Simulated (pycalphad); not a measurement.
CALPHAD calculation (pycalphad, COST 507 light-alloy database (1999)), 1 atm. The data set is of 1999 and partly superseded. Diffusion is slow at the low end, where real alloys seldom reach equilibrium.

Molar enthalpy of Al-16.5Mg-1.1Li (at.%) in equilibrium (SER reference):

```tsv
T (°C)	H (kJ/mol)	phases
827	32.16	liquid
777	30.55	liquid
727	28.94	liquid
677	27.34	liquid
627	25.74	liquid
602	24.95	liquid
577	23.88	liquid + fcc
527	17.83	fcc + liquid
477	14.31	fcc + liquid
427	11.62	fcc + ALMG_BETA
402	10.65	fcc + ALMG_BETA
377	9.73	fcc + ALMG_BETA
327	8.00	fcc + ALMG_BETA
277	6.38	fcc + ALMG_BETA
227	4.84	fcc + ALMG_BETA
177	3.37	fcc + ALMG_BETA + ALLI
127	1.89	fcc + ALMG_BETA + ALLI
77	0.50	fcc + ALMG_BETA + ALLI
```

Cooling from 602 °C to 427 °C, across the freezing range, releases 13.3 kJ/mol, or 507 J/g. The slope is 31 J/(mol K) in the liquid and 39 J/(mol K) just below the solidus, where it includes any heat of precipitation. Liquidus 579 °C, solidus 444 °C. Changes were sought between steps of 25 K, so a narrower field can be missed.

Database names, with the compositions (at.%) that they take in these runs: ALMG_BETA: Al 61 Mg 39; ALLI: Al 52 Li 47.
